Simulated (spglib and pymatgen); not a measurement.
**TbScO3: a form to analyse**

The cell below is in an arbitrary setting: basis, origin, orientation and order of atoms are not standard.

```
CELL_PARAMETERS angstrom
     -3.15977    -0.37211     7.23201
    -10.21430    -2.12897     4.05939
      9.42637    -1.90941    -0.07110
ATOMIC_POSITIONS crystal
  O  0.30753 0.24509 0.72227
  O  0.19091 0.97257 0.94975
  O  0.67295 0.87967 0.72227
  O  0.81047 0.10249 0.76238
  O  0.81047 0.49267 0.65256
  O  0.19091 0.86171 0.33889
  O  0.05339 0.74975 0.90964
  O  0.55633 0.49629 0.33889
  O  0.55633 0.60715 0.94975
  O  0.05339 0.35957 0.01946
  O  0.30753 0.35595 0.33313
  O  0.67295 0.99053 0.33313
  Sc 0.93193 0.92612 0.83601
  Sc 0.93193 0.42612 0.83601
  Sc 0.43193 0.42612 0.83601
  Sc 0.43193 0.92612 0.83601
  Tb 0.20183 0.21852 0.37841
  Tb 0.20183 0.59392 0.25381
  Tb 0.66203 0.25832 0.41821
  Tb 0.66203 0.63372 0.29361
```

Question: Reduce this cell to its standard setting and name the space group.

Answer: Orthorhombic, point group mmm, Pearson symbol oP20; the primitive cell holds 20 atoms. Sites, in one of the equivalent choices of origin:

Space group Pnma (No. 62); a = 5.730 Å, b = 7.932 Å, c = 5.440 Å, α = 90.00°, β = 90.00°, γ = 90.00°

```tsv
atom	site	symmetry	x	y	z
Tb	4c	.m.	0.4377	0.2500	0.4801
Sc	4b	-1	0.0000	0.0000	0.5000
O	8d	1	0.1946	0.0673	0.1917
O	4c	.m.	0.0549	0.2500	0.6285
```

Structure: Materials Project mp-31119, relaxed with DFT. Worked out with spglib and pymatgen to 0.01 Å.
